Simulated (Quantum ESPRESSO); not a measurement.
Field gradients of Cs2KYF6 from the PAW reconstruction of the field gradient on a scalar-relativistic PBE ground state (a modified build of Quantum ESPRESSO, JTH datasets), 22.5 Ha, k-mesh 4×4×4 through Γ:

```
CELL_PARAMETERS angstrom
      0.00000     4.81064     4.81064
      4.81064     0.00000     4.81064
      4.81064     4.81064     0.00000
ATOMIC_POSITIONS crystal
  K  0.50000 0.50000 0.50000
  Cs 0.75000 0.75000 0.75000
  Cs 0.25000 0.25000 0.25000
  Y  0.00000 0.00000 0.00000
  F  0.77180 0.22820 0.22820
  F  0.22820 0.77180 0.77180
  F  0.22820 0.77180 0.22820
  F  0.77180 0.22820 0.77180
  F  0.22820 0.22820 0.77180
  F  0.77180 0.77180 0.22820
```
Geometry: a computed entry of the Materials Project; it was not checked against measured cells. It is Cs2KYF6 in Fm-3m; whether this form has been observed was not checked. Stability against distortions was not tested. Forces on the atoms reach 0.15 eV/Å at this level. The run has no spin polarisation.

Vzz is the sum of three terms, each taken along its main axis: the smooth valence density, the ions (nucleus and frozen core) with the augmentation charges of all other spheres, and the all-electron minus smooth density in the atom's own sphere. The split hangs on the datasets.  Cores are frozen. Against all-electron runs on small test molecules, this scheme's |Vzz| missed by −6 to +4 % (−29 % in KF) on F.

```json
[
 {"site": "F (atoms 5, 6, 7, 8, 9, 10)", "smooth valence density": "-0.381", "ions and other spheres": "0.403", "own sphere": "…", "Vzz (a.u.)": "…"}
]
```

Problem. Fill in the missing entries.

Solution. 
- F (atoms 5, 6, 7, 8, 9, 10), own sphere: 0.042
- F (atoms 5, 6, 7, 8, 9, 10), Vzz (a.u.): 0.064
